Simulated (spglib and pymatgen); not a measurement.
```cif
data_Ca3Hg33
_chemical_formula_sum 'Ca3 Hg33'
_space_group_name_H-M_alt 'Pm-3m'
_space_group_IT_number 221
_space_group_name_Hall '-P 4 2 3'
_cell_length_a 9.99995
_cell_length_b 9.99995
_cell_length_c 9.99995
_cell_angle_alpha 90.000
_cell_angle_beta 90.000
_cell_angle_gamma 90.000
loop_
_atom_site_label
_atom_site_type_symbol
_atom_site_symmetry_multiplicity
_atom_site_Wyckoff_symbol
_atom_site_fract_x
_atom_site_fract_y
_atom_site_fract_z
_atom_site_occupancy
Ca1 Ca 3 d 0.00000 0.00000 0.50000 1
Hg1 Hg 1 b 0.50000 0.50000 0.50000 1
Hg2 Hg 8 g 0.15264 0.15264 0.15264 1
Hg3 Hg 12 i 0.00000 0.34302 0.34302 1
Hg4 Hg 12 j 0.26332 0.26332 0.50000 1
```

How many optical modes are there at Γ, of which symmetry, and which show in IR and Raman spectra?

Point group m-3m, 36 atoms in the primitive cell, 108 modes. Γ = 3A1g + 2A2g + 5Eg + 5T1g + 6T2g + 3A2u + 3Eu + 11T1u + 6T2u. Acoustic: T1u. IR active: 10T1u. Raman active: 3A1g + 5Eg + 6T2g. Silent: 2A2g + 5T1g + 3A2u + 3Eu + 6T2u. (Labels as in phonopy's character tables, standard setting.)

Structure: Materials Project mp-30475, relaxed with DFT. (spglib and pymatgen; tolerance 0.01 Å.)
